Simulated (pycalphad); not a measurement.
Source of the numbers: pycalphad with the COST 507 light-alloy database (1999); pressure 1 atm. These are 1990s assessments: newer ones move some temperatures and phases.

How does the equilibrium phase assembly of Al-3.45Sn (at.%) change on cooling from 1100 K to 380 K?


| T (K) | phases above | phases below |
|---|---|---|
| 913.6 | LIQUID | FCC_A1 + LIQUID |
| 502.4 | FCC_A1 + LIQUID | BCT_A5 + FCC_A1 |
Changes were sought between steps of 40 K, so a narrower field can be missed.

FCC_A1 is fcc; BCT_A5 is bct (Sn).
